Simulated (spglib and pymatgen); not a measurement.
```cif
data_Cu4Mn2Se8Si2
_chemical_formula_sum 'Mn2 Si2 Cu4 Se8'
_space_group_name_H-M_alt 'Pmn21'
_space_group_IT_number 31
_space_group_name_Hall 'P 2ac -2'
_cell_length_a 7.94395
_cell_length_b 6.78327
_cell_length_c 6.56690
_cell_angle_alpha 90.000
_cell_angle_beta 90.000
_cell_angle_gamma 90.000
loop_
_atom_site_label
_atom_site_type_symbol
_atom_site_symmetry_multiplicity
_atom_site_Wyckoff_symbol
_atom_site_fract_x
_atom_site_fract_y
_atom_site_fract_z
_atom_site_occupancy
Mn1 Mn 2 a 0.00000 0.34883 0.51024 1
Si1 Si 2 a 0.50000 0.32660 0.49862 1
Cu1 Cu 4 b 0.25619 0.17588 0.01537 1
Se1 Se 2 a 0.00000 0.34751 0.89570 1
Se2 Se 4 b 0.26220 0.16210 0.38204 1
Se3 Se 2 a 0.00000 0.68575 0.35312 1
```

Question: Compute the powder pattern for Ag Kα radiation (λ = 0.560885 Å).

Answer: Simulated powder pattern, Ag Kα, λ = 0.560885 Å (kinematic, ideal powder, no thermal factors, no anomalous dispersion; the 30 strongest lines at most, above 1 %, up to 2θ = 30°):

```csv
2θ (°),I/Imax (%),hkl
9.39,100,(210)
9.49,50,(020)
9.80,83,(002)
10.59,85,(211)
10.68,41,(021)
13.59,36,(212)
13.65,16,(022)
16.24,47,(400)
16.41,88,(230)
17.49,100,(213)
17.54,48,(023)
18.84,15,(420)
19.00,27,(402)
19.04,6.7,(040)
19.15,51,(232)
19.47,15,(421)+(140)
19.67,8.2,(041)+(004)
21.27,8.7,(422)
23.99,36,(423)
24.15,18,(043)
25.42,6.6,(611)
25.61,7.1,(441)+(404)
25.72,7.7,(251)+(234)
26.44,20,(215)
26.47,11,(025)
28.42,15,(630)
28.73,7.0,(060)+(244)
29.07,19,(613)
29.24,18,(443)
29.34,16,(253)
```

The structure is the DFT-relaxed one (GGA, GGA+U or r2SCAN) of Materials Project entry mp-1210824. Analysis: spglib and pymatgen, 0.01 Å.
